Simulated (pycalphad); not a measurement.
## Phase fractions of Cu-90.3Y (at.%)

Source of the numbers: pycalphad with the COST 507 light-alloy database (1999); pressure 1 atm. The data set is of 1999 and partly superseded. Phase fractions are per mole of atoms. Kinetics are ignored, which matters at the lower temperatures.

```json
[
 {"T (K)": "1680", "LIQUID": "1.000", "HCP_A3": "-", "CUY": "-"},
 {"T (K)": "1600", "LIQUID": "0.569", "HCP_A3": "0.431", "CUY": "-"},
 {"T (K)": "1520", "LIQUID": "0.433", "HCP_A3": "0.567", "CUY": "-"},
 {"T (K)": "1440", "LIQUID": "0.371", "HCP_A3": "0.629", "CUY": "-"},
 {"T (K)": "1360", "LIQUID": "0.336", "HCP_A3": "0.664", "CUY": "-"},
 {"T (K)": "1280", "LIQUID": "0.311", "HCP_A3": "0.689", "CUY": "-"},
 {"T (K)": "1200", "LIQUID": "0.294", "HCP_A3": "0.706", "CUY": "-"},
 {"T (K)": "1120", "LIQUID": "0.281", "HCP_A3": "0.719", "CUY": "-"},
 {"T (K)": "1040", "LIQUID": "-", "HCP_A3": "0.806", "CUY": "0.194"},
 {"T (K)": "960", "LIQUID": "-", "HCP_A3": "0.806", "CUY": "0.194"},
 {"T (K)": "880", "LIQUID": "-", "HCP_A3": "0.806", "CUY": "0.194"},
 {"T (K)": "800", "LIQUID": "-", "HCP_A3": "0.806", "CUY": "0.194"},
 {"T (K)": "720", "LIQUID": "-", "HCP_A3": "0.806", "CUY": "0.194"},
 {"T (K)": "640", "LIQUID": "-", "HCP_A3": "0.806", "CUY": "0.194"},
 {"T (K)": "560", "LIQUID": "-", "HCP_A3": "0.806", "CUY": "0.194"}
]
```

Database names, with the compositions (at.%) that they take in these runs: CUY: Cu 50 Y 50. HCP_A3 is hcp.
